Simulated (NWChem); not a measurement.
Species: C$_{2}$H$_{4}$Cl$_{2}$Si; SMILES C=C(Cl)[SiH2]Cl

```xyz
9

C     -1.4727    -1.6458    -0.6984
C     -0.4954    -0.9664    -0.0908
Cl     1.0866    -1.6677     0.1134
Si    -0.6961     0.7577     0.6163
Cl     0.5465     2.0774    -0.3756
H     -2.4580    -1.1881    -0.8242
H     -1.3251    -2.6592    -1.0834
H     -2.1093     1.1821     0.4185
H     -0.3177     0.7658     2.0541
```
Atoms are numbered in this order, from 1.

Results from NWChem. All runs use the structure optimised with PBE0/def2-SVP. Hybrids' shares of exact exchange are those that their runs print; pure functionals count as 0. The functionals differ in more than this share.

| row | share of exact exchange | orbital gap (eV) |
|---|---|---|
| PBE/def2-TZVP | 0.00 | 4.56 |
| BLYP/def2-TZVP | 0.00 | 4.55 |
| TPSSh/def2-TZVP | 0.10 | withheld |
| B3LYP/def2-TZVP | 0.20 | 6.23 |
| Hartree-Fock/def2-TZVP | 1.00 | 12.89 |

### Question
Fit a straight line of the last column on the one before it, predict the withheld value, and compare with the run.

### Answer

1. Means of the 4 shown rows: x = 0.300, y = 7.058. Slope Σ(x − x̄)(y − ȳ)/Σ(x − x̄)² = 5.667/0.6800 = 8.334; intercept 4.557.
2. The shown rows scatter about the line by 0.005 (root mean square); the largest residual is -0.01, at BLYP/def2-TZVP.
3. At x = 0.10 (TPSSh/def2-TZVP; inside the shown range) the line gives 5.39.
4. The run gives 5.59, +0.20 from the line.
